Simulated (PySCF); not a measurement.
Gas-phase reaction: SeF₆ + GeHF₃ → GeSe + 4 F₂ + HF

Computed with PySCF (xtb for GFN2) and rigid-rotor harmonic-oscillator thermochemistry at 1 bar. † marks an energy on the PBE0/def2-TZVP geometry and frequencies; other levels use their own. All species are closed-shell singlets. Ge, Se: all electrons, no relativistic terms. GeHF₃: computed as isolated molecules; such fragments, hydroxides, amides, oligomers or adducts are transient or little studied in the gas.

GFN2-xTB gives ΔH°(298 K) = 1630 kJ.

What do PBE0/def2-SVP†, PBE/def2-TZVP†, BLYP/def2-TZVP† give?

PBE0/def2-SVP†: 1854 kJ; PBE/def2-TZVP†: 1811 kJ; BLYP/def2-TZVP†: 1717 kJ. For scale, ΔH°(298 K) is 1630 kJ at this level, 1937 kJ at ωB97M-V/def2-TZVP†, and runs from 1630 to 2050 kJ over the 19 levels computed († marks an energy on the PBE0/def2-TZVP geometry).
